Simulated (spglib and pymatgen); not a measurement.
Data:

```
Mg4Te3Se
1.0
    4.48738     0.00000     0.00000
    0.00000     4.48738     0.00000
    0.00000     0.00000    12.63803
Mg Te Se
4 3 1
Direct
  0.50000   0.00000   0.60787
  0.00000   0.50000   0.39213
  0.50000   0.00000   0.13068
  0.00000   0.50000   0.86932
  0.50000   0.50000   0.26162
  0.50000   0.50000   0.73838
  0.00000   0.00000   0.00000
  0.00000   0.00000   0.50000
```

Q: What is the symmetry of this crystal? Give space group, standard cell and sites.

A: Tetragonal, point group -42m, Pearson symbol tP8; the primitive cell holds 8 atoms. Sites, in one of the equivalent choices of origin:

Space group P-4m2 (No. 115); a = b = 4.487 Å, c = 12.638 Å, α = β = γ = 90.00°

```
atom  site  symmetry       x       y       z
----  ----  --------  ------  ------  ------
Mg      2g      2mm.  0.0000  0.5000  0.3921
Mg      2g      2mm.  0.5000  0.0000  0.1307
Te      2f      2mm.  0.5000  0.5000  0.2616
Te      1a      -4m2  0.0000  0.0000  0.0000
Se      1d      -4m2  0.0000  0.0000  0.5000
```

Structure: Materials Project mp-1222094, relaxed with DFT. (spglib and pymatgen; tolerance 0.01 Å.)
